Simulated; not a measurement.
Input (X2C-CCSD(T)/cc-pVTZ-DK):

Input for the program:
```yaml
crystal:
  periodic: [false, false, false]
  atoms:
    - {symbol: C, position_ang: [-1.95561335, 0.91234302, 0.81346032]}
    - {symbol: C, position_ang: [-0.83835130, -0.09505271, 0.53070346]}
    - {symbol: C, position_ang: [-1.41682695, -1.34774338, -0.13312180]}
    - {symbol: C, position_ang: [0.30433600, 0.51360752, -0.28916465]}
    - {symbol: C, position_ang: [1.69255718, -0.20615224, -0.15758550]}
    - {symbol: O, position_ang: [2.65769323, 0.32887307, -0.88130629]}
    - {symbol: H, position_ang: [-2.39856200, 1.26822540, -0.12283843]}
    - {symbol: H, position_ang: [-1.57021640, 1.78510526, 1.34636537]}
    - {symbol: H, position_ang: [-2.76094804, 0.47329768, 1.41610622]}
    - {symbol: H, position_ang: [-0.41278210, -0.39889102, 1.49783661]}
    - {symbol: H, position_ang: [-2.17185107, -1.82992771, 0.49911039]}
    - {symbol: H, position_ang: [-1.89439529, -1.08762597, -1.08428547]}
    - {symbol: H, position_ang: [-0.62753000, -2.06977313, -0.34339139]}
    - {symbol: H, position_ang: [0.03840978, 0.53552633, -1.35396391]}
    - {symbol: H, position_ang: [0.47034336, 1.55447618, 0.01295147]}
    - {symbol: H, position_ang: [1.87219344, -0.21799120, 0.97278530]}
    - {symbol: H, position_ang: [1.47718312, -1.30541985, -0.37597674]}
basis:
  gaussian:
    orbitals: cc-pVTZ-DK
total_charge: -1
magnetization: {spin_polarized: false}
correlation: {method: ccsd_t, electrons: outside_noble_gas}
```

End of the output:

```
cycle   1  -31.59220852 eV  change   -5.0e-1 eV  update   1.2e-1
cycle   2  -32.29562948 eV  change   -7.0e-1 eV  update   3.9e-2
cycle   3  -32.48911128 eV  change   -1.9e-1 eV  update   2.4e-2
cycle   4  -32.49285973 eV  change   -3.7e-3 eV  update   6.9e-3
cycle   5  -32.48811680 eV  change    4.7e-3 eV  update   4.7e-3
cycle   6  -32.48869699 eV  change   -5.8e-4 eV  update   2.3e-3
cycle   7  -32.48914855 eV  change   -4.5e-4 eV  update   1.1e-3
cycle   8  -32.48887157 eV  change    2.8e-4 eV  update   5.5e-4
cycle   9  -32.48870464 eV  change    1.7e-4 eV  update   2.0e-4
cycle  10  -32.48892145 eV  change   -2.2e-4 eV  update   1.0e-4
cycle  11  -32.48882514 eV  change    9.6e-5 eV  update   4.9e-5
cycle  12  -32.48879205 eV  change    3.3e-5 eV  update   2.2e-5
perturbative correction -1.33032367 eV, -0.0488884930 hartree
Total energy: -7401.81991093 eV, -272.0118645928 hartree
Relativity: scalar
```

It need not be the lowest isomer of its formula. Whether it binds its extra electron was not tested at this geometry.
